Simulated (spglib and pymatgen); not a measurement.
**TiCdO3 in Pnma**

Space group Pnma (No. 62); a = 5.487 Å, b = 7.718 Å, c = 5.370 Å, α = 90.00°, β = 90.00°, γ = 90.00°

```json
[
 {"atom": "Ti", "site": "4b", "symmetry": "-1", "x": "0.0000", "y": "0.0000", "z": "0.5000"},
 {"atom": "Cd", "site": "4c", "symmetry": ".m.", "x": "0.0390", "y": "0.2500", "z": "0.9914"},
 {"atom": "O", "site": "8d", "symmetry": "1", "x": "0.2038", "y": "0.5467", "z": "0.2011"},
 {"atom": "O", "site": "4c", "symmetry": ".m.", "x": "0.4720", "y": "0.2500", "z": "0.0894"}
]
```

In the conventional cell, repeated periodically, the O atom at (0.4720, 0.2500, 0.0894) of the first cell is replaced by Sc; no atom relaxes.

### Question
Which space group has the crystal after this change?

### Answer
Monoclinic, point group m (order 2, from 8), Pearson symbol mP20. (No energy is implied.) Sites in one of the equivalent settings:

Space group Pm (No. 6); a = 5.370 Å, b = 7.718 Å, c = 5.487 Å, α = β = γ = 90.00°

```json
[
 {"atom": "Ti", "site": "2c", "symmetry": "1", "x": "0.0000", "y": "0.2500", "z": "0.5000"},
 {"atom": "Ti", "site": "2c", "symmetry": "1", "x": "0.5000", "y": "0.2500", "z": "0.0000"},
 {"atom": "Cd", "site": "1a", "symmetry": "m", "x": "0.0086", "y": "0.0000", "z": "0.9610"},
 {"atom": "Cd", "site": "1b", "symmetry": "m", "x": "0.9914", "y": "0.5000", "z": "0.0390"},
 {"atom": "Cd", "site": "1b", "symmetry": "m", "x": "0.5086", "y": "0.5000", "z": "0.5390"},
 {"atom": "Cd", "site": "1a", "symmetry": "m", "x": "0.4914", "y": "0.0000", "z": "0.4610"},
 {"atom": "O", "site": "2c", "symmetry": "1", "x": "0.7011", "y": "0.2967", "z": "0.2962"},
 {"atom": "O", "site": "2c", "symmetry": "1", "x": "0.2989", "y": "0.2033", "z": "0.7038"},
 {"atom": "O", "site": "2c", "symmetry": "1", "x": "0.2011", "y": "0.2033", "z": "0.2038"},
 {"atom": "O", "site": "2c", "symmetry": "1", "x": "0.7989", "y": "0.2967", "z": "0.7962"},
 {"atom": "Sc", "site": "1b", "symmetry": "m", "x": "0.0894", "y": "0.5000", "z": "0.4720"},
 {"atom": "O", "site": "1a", "symmetry": "m", "x": "0.9106", "y": "0.0000", "z": "0.5280"},
 {"atom": "O", "site": "1a", "symmetry": "m", "x": "0.5894", "y": "0.0000", "z": "0.0280"},
 {"atom": "O", "site": "1b", "symmetry": "m", "x": "0.4106", "y": "0.5000", "z": "0.9720"}
]
```

Structure: Materials Project mp-14550, relaxed with DFT. (spglib and pymatgen; tolerance 0.01 Å.)
